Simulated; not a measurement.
Input (CCSD(T)/cc-pVTZ):

Input for the program:
```yaml
crystal:
  periodic: [false, false, false]
  atoms:
    - {symbol: C, position_ang: [2.54103258, 0.05132210, -0.59560414]}
    - {symbol: C, position_ang: [1.14791260, 0.49353876, -0.85124403]}
    - {symbol: C, position_ang: [0.08739898, -0.19980636, 0.02071572]}
    - {symbol: C, position_ang: [0.28301284, 0.15051295, 1.49606608]}
    - {symbol: C, position_ang: [-1.32139996, 0.14446140, -0.47608797]}
    - {symbol: C, position_ang: [-2.44716170, -0.60875689, 0.22786842]}
    - {symbol: H, position_ang: [3.38311664, 0.69923804, -0.79448809]}
    - {symbol: H, position_ang: [2.74971677, -0.97736411, -0.33030100]}
    - {symbol: H, position_ang: [1.06782513, 1.57963472, -0.72370126]}
    - {symbol: H, position_ang: [0.89128803, 0.30998714, -1.90814341]}
    - {symbol: H, position_ang: [0.22630662, -1.28266885, -0.09503282]}
    - {symbol: H, position_ang: [1.30398554, -0.06355161, 1.81538013]}
    - {symbol: H, position_ang: [-0.39346564, -0.41083081, 2.14093727]}
    - {symbol: H, position_ang: [0.09940686, 1.21616258, 1.66292794]}
    - {symbol: H, position_ang: [-1.37097887, -0.06416655, -1.54931427]}
    - {symbol: H, position_ang: [-1.47927914, 1.22369596, -0.36851189]}
    - {symbol: H, position_ang: [-2.29681252, -1.68933742, 0.16045827]}
    - {symbol: H, position_ang: [-2.51269251, -0.34865773, 1.28519622]}
    - {symbol: H, position_ang: [-3.41318877, -0.37977299, -0.22569165]}
basis:
  gaussian:
    orbitals: cc-pVTZ
magnetization: {spin_polarized: true, initial_magnetization: 1}
correlation: {method: ccsd_t, electrons: outside_noble_gas}
```

End of the output:

```
6 core orbitals not correlated
reference -6389.66981316 eV, -234.8160345600 hartree; 19, 18 occupied and 337, 338 virtual orbitals, 2020 factors
second order -28.08106869 eV of doubles, -0.00000000 eV of singles
coupled cluster: 71.32 GiB planned
cycle   1  -29.23017608 eV  change    -1.1e0 eV  update   9.9e-2
cycle   2  -29.91357171 eV  change   -6.8e-1 eV  update   2.9e-2
cycle   3  -30.02149552 eV  change   -1.1e-1 eV  update   1.2e-2
cycle   4  -30.01984222 eV  change    1.7e-3 eV  update   3.7e-3
cycle   5  -30.02020705 eV  change   -3.6e-4 eV  update   1.7e-3
cycle   6  -30.02039829 eV  change   -1.9e-4 eV  update   6.4e-4
cycle   7  -30.02035664 eV  change    4.2e-5 eV  update   2.2e-4
cycle   8  -30.02039149 eV  change   -3.5e-5 eV  update   8.6e-5
cycle   9  -30.02038292 eV  change    8.6e-6 eV  update   3.2e-5
perturbative correction -1.16843105 eV, -0.0429390490 hartree
Total energy: -6420.85862713 eV, -235.9622023326 hartree
```

It need not be the lowest isomer of its formula.
